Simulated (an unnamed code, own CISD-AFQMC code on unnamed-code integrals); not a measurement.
CH2, SMILES `[CH2]` (lower triplet) (charge 0, multiplicity 3). This triplet lies 0.39 eV below the relaxed singlet at the level composite: frozen-core CCSD(T) with HF/cc-pV5Z and the correlation energy extrapolated as X^-3 from cc-pVQZ and cc-pV5Z, plus full CI minus CCSD(T) in cc-pVDZ // PBE0-D3(BJ)/def2-TZVP (unnamed code).

Cartesian coordinates (Å):
```xyz
3

C     -0.0007     0.2765     0.0000
H      0.9964    -0.1357     0.0000
H     -0.9957    -0.1408     0.0000
```
Charge 0, spin multiplicity 3.

Frozen-core correlation energies in cc-pVDZ at a geometry from PBE0-D3(BJ)/def2-TZVP, on an HF energy of -38.92667 Ha (<S^2> = 2.02). Wave-function levels are from the unnamed code, the walk from an own CISD-AFQMC code on the unnamed code integrals (time step 0.005/Ha, trial state from CCSD amplitudes, largest double 0.04).

```json
[
 {"level": "MP2", "correlation energy (mHa)": "-92.8"},
 {"level": "CCSD", "correlation energy (mHa)": "-113.0"},
 {"level": "CCSD(T)", "correlation energy (mHa)": "-114.7"},
 {"level": "CCSDTQ", "correlation energy (mHa)": "-115.2"}
]
```

Problem. What correlation energy does phaseless AFQMC give, and where does it lie among these levels?

Solution. -115.2 ± 0.1 mHa (one standard error). AFQMC minus each level: MP2 -22.3 mHa, CCSD -2.2 mHa, CCSD(T) -0.4 mHa, CCSDTQ +0.0 mHa.
